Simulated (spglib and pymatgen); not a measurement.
Film: Er(Al2Fe)4, I4/mmm (No. 139), a = b = 8.6775 Å, c = 4.9830 Å, α = β = γ = 90.00°.

Substrate: ZnO, P6₃mc (No. 186), a = b = 3.2373 Å, c = 5.2221 Å, α = β = 90.00°, γ = 120.00°; face (001).

Question: How well do low-index faces of Er(Al2Fe)4 match ZnO (001)? Give a small common cell within about 3 % in length and 1 % in angle.

Answer: This is not unique; one that fits is lattice matching after Zur and McGill, cells up to 250 Å², about 3 % in length and 1 % in angle, strain as put on the film; geometry alone, chemistry at the interface ignored.

```csv
film face,film meshes,substrate meshes,area (Å²),side 1 (Å),side 2 (Å),angle (°),strain 1 (%),strain 2 (%)
(001),none,–,–,–,–,–,–,–
(100),2,9,81.7,9.71,9.71,60.0,-2.5,-2.9
(110),8,26,236.0,6.47,36.48,87.5,-2.2,-1.3
(101),none,–,–,–,–,–,–,–
```

ZnO: Coordinates from mp-2133 of the Materials Project (computed, not measured).

Structure: Materials Project mp-3633, relaxed with DFT. Worked out with spglib and pymatgen to 0.01 Å.
